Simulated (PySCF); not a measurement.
C4H2O4. Atoms are numbered in the order given.

```xyz
10

O     -1.6166    -1.6899     0.0000
C     -0.8443    -0.7681     0.0000
C      0.6394    -0.6648     0.0000
O      1.6116    -1.5665     0.0000
C      0.6372     0.7159     0.0000
O      1.5516     1.6690     0.0000
C     -0.8650     0.7963     0.0000
O     -1.6790     1.6739     0.0000
H      1.2125    -2.4528     0.0000
H      2.4425     1.2844     0.0000
```

Geometry: B3LYP-D3(BJ)/def2-SVP. Other conformers were not sampled.

Method: KT2/pcSseg-1 (PySCF).

GIAO shieldings, no solvent; atoms listed in one row are averaged. δ = σ(ref) − σ: ¹⁷O against H2O (σ = 330.4 ppm); ¹³C against TMS (σ = 185.1 ppm); ¹H against TMS (σ = 31.47 ppm), references at their B3LYP-D3(BJ)/def2-TZVP geometries, non-relativistic.

```tsv
nucleus	atoms	count	δ (ppm)
¹⁷O	O8	1	516.9
¹⁷O	O1	1	497.6
¹⁷O	O6	1	151.2
¹⁷O	O4	1	129.7
¹³C	C2	1	184.2
¹³C	C5	1	182.3
¹³C	C3	1	179.5
¹³C	C7	1	178.7
¹H	H9	1	6.03
¹H	H10	1	5.79
```
